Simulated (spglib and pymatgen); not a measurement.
Space group Pmc2₁ (No. 26); a = 7.6614 Å, b = 5.3767 Å, c = 5.6230 Å, α = β = γ = 90.00°

```
atom  site  symmetry       x       y       z
----  ----  --------  ------  ------  ------
Li      2b       m..  0.5000  0.7157  0.1246
Nd      2a       m..  0.0000  0.7356  0.1966
Ti      4c         1  0.2661  0.2382  0.2208
O       4c         1  0.2871  0.0557  0.5581
O       4c         1  0.2002  0.5417  0.4773
O       2a       m..  0.0000  0.1714  0.2727
O       2b       m..  0.5000  0.3502  0.2536
```

Problem. Which reflections appear in the electron diffraction pattern down [100]?

Solution. one of each Friedel pair, out to 0.66 1/Å (kinematic intensities, thin crystal, no double diffraction; above 0.5 % of the strongest):

```json
[
 {"hkl": "011", "g (1/Å)": "0.257", "d (Å)": "3.886", "I (%)": "6.9"},
 {"hkl": "0 1 -1", "g (1/Å)": "0.257", "d (Å)": "3.886", "I (%)": "6.9"},
 {"hkl": "002", "g (1/Å)": "0.356", "d (Å)": "2.811", "I (%)": "98"},
 {"hkl": "020", "g (1/Å)": "0.372", "d (Å)": "2.688", "I (%)": "67"},
 {"hkl": "012", "g (1/Å)": "0.401", "d (Å)": "2.491", "I (%)": "2.1"},
 {"hkl": "0 1 -2", "g (1/Å)": "0.401", "d (Å)": "2.491", "I (%)": "2.1"},
 {"hkl": "021", "g (1/Å)": "0.412", "d (Å)": "2.425", "I (%)": "4.2"},
 {"hkl": "0 2 -1", "g (1/Å)": "0.412", "d (Å)": "2.425", "I (%)": "4.2"},
 {"hkl": "022", "g (1/Å)": "0.515", "d (Å)": "1.943", "I (%)": "100"},
 {"hkl": "0 2 -2", "g (1/Å)": "0.515", "d (Å)": "1.943", "I (%)": "100"},
 {"hkl": "013", "g (1/Å)": "0.565", "d (Å)": "1.770", "I (%)": "13"},
 {"hkl": "0 1 -3", "g (1/Å)": "0.565", "d (Å)": "1.770", "I (%)": "13"},
 {"hkl": "023", "g (1/Å)": "0.650", "d (Å)": "1.538", "I (%)": "3.3"},
 {"hkl": "0 2 -3", "g (1/Å)": "0.650", "d (Å)": "1.538", "I (%)": "3.3"},
 {"hkl": "032", "g (1/Å)": "0.662", "d (Å)": "1.511", "I (%)": "1.7"},
 {"hkl": "0 3 -2", "g (1/Å)": "0.662", "d (Å)": "1.511", "I (%)": "1.7"}
]
```

Coordinates from mp-1105497 of the Materials Project (computed, not measured). By spglib and pymatgen, symprec 0.01 Å.
